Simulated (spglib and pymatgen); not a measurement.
Simulated powder pattern, Fe Kα, λ = 1.93735 Å (kinematic, ideal powder, no thermal factors, no anomalous dispersion; the 14 strongest lines at most, above 1 %, up to 2θ = 90°):

```
2θ (°)  I/Imax (%)
------  ----------
26.12          6.0
41.95           85
46.08           28
49.07           12
49.22           14
53.73           75
56.42          9.2
56.56          8.1
57.35          100
67.46           14
75.83          7.1
82.46           26
85.35          5.1
85.58           15
```

Q: Pick the candidate that matches the pattern.
A. Ce(NiGe)2, I4/mmm (No. 139), a = b = 4.1460 Å, c = 9.6829 Å, α = β = γ = 90.00°
B. Ce(NiAs)2, I4/mmm (No. 139), a = b = 4.0143 Å, c = 10.0928 Å, α = β = γ = 90.00°
C. CeNi4B, P6/mmm (No. 191), a = b = 4.9505 Å, c = 6.9780 Å, α = β = 90.00°, γ = 120.00°
D. CeSiNi4, Cmmm (No. 65), a = 5.0271 Å, b = 8.0697 Å, c = 4.0022 Å, α = β = γ = 90.00°

A: C, CeNi4B, P6/mmm (No. 191), a = b = 4.9505 Å, c = 6.9780 Å, α = β = 90.00°, γ = 120.00°

Other candidates: Ce(NiAs)2, DFT-relaxed, Materials Project mp-21006; CeSiNi4, DFT-relaxed, Materials Project mp-1072537; Ce(NiGe)2, DFT-relaxed, Materials Project mp-3325.

The structure is the DFT-relaxed one (GGA, GGA+U or r2SCAN) of Materials Project entry mp-1095459. By spglib and pymatgen, symprec 0.01 Å.
